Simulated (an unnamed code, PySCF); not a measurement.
Zn(Br)(GeH3) (BrGeH3Zn), SMILES [GeH3][Zn][Br]. Atoms are numbered in the order given.

```xyz
6

Zn     0.0000     0.0000    -0.0576
Br     0.0000     0.0000    -2.3132
Ge     0.0000     0.0000     2.3243
H     -1.2443     0.7184     2.8822
H      0.0000    -1.4368     2.8822
H      1.2443     0.7184     2.8822
```
Charge 0, spin multiplicity 1.

Geometry optimised at PBE0-D3(BJ)/def2-SVP.

Two levels are set side by side: PBE-D3(BJ)/def2-SVP (unnamed code) and PBE0-D3(BJ)/def2-SVP (unnamed code). Each level has its own optimised geometry; the coordinates shown are those of the second. Frequencies come from the Hessian of PySCF at each geometry. Differences are taken from unrounded values.

| quantity | PBE0-D3(BJ) | PBE-D3(BJ) | PBE-D3(BJ) minus PBE0-D3(BJ) |
|---|---|---|---|
| mean bond length (Å) | 1.852 | 1.860 | 0.008 |
| bond Zn1–Br2 (Å) | 2.256 | 2.265 | 0.009 |
| bond Zn1–Ge3 (Å) | 2.382 | 2.378 | -0.004 |
| bond Ge3–H4 (Å) | 1.541 | 1.553 | 0.012 |
| bond Ge3–H5 (Å) | 1.541 | 1.553 | 0.012 |
| bond Ge3–H6 (Å) | 1.541 | 1.553 | 0.012 |
| highest harmonic wavenumber (cm⁻¹) | 2148 | 2078 | -70 |
| mean harmonic wavenumber (cm⁻¹) | 876 | 846 | -30 |
| zero-point energy (kcal/mol) | 15.03 | 14.51 | -0.52 |

GGA bonds tend to be longer and softer than those of functionals with exact exchange. Differences between two approximate levels are no errors against the true value.
